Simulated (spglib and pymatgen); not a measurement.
TaW: one structure

```
CELL_PARAMETERS angstrom
      1.61413    -2.30702     0.00000
      1.61413     2.30702     0.00000
      0.00000     0.00000     4.52140
ATOMIC_POSITIONS crystal
  Ta 0.00000 0.00000 0.00000
  W  0.50000 0.50000 0.50000
```

**Question.** Write the same structure as an XYZ file.

**Answer.** 
```xyz
2
Lattice="1.6141 -2.3070 0.0000 1.6141 2.3070 0.0000 0.0000 0.0000 4.5214" Properties=species:S:1:pos:R:3 pbc="T T T"
Ta     0.0000     0.0000     0.0000
W      1.6141     0.0000     2.2607
```

The structure is the DFT-relaxed one (GGA, GGA+U or r2SCAN) of Materials Project entry mp-1217811. Analysis: spglib and pymatgen, 0.01 Å.
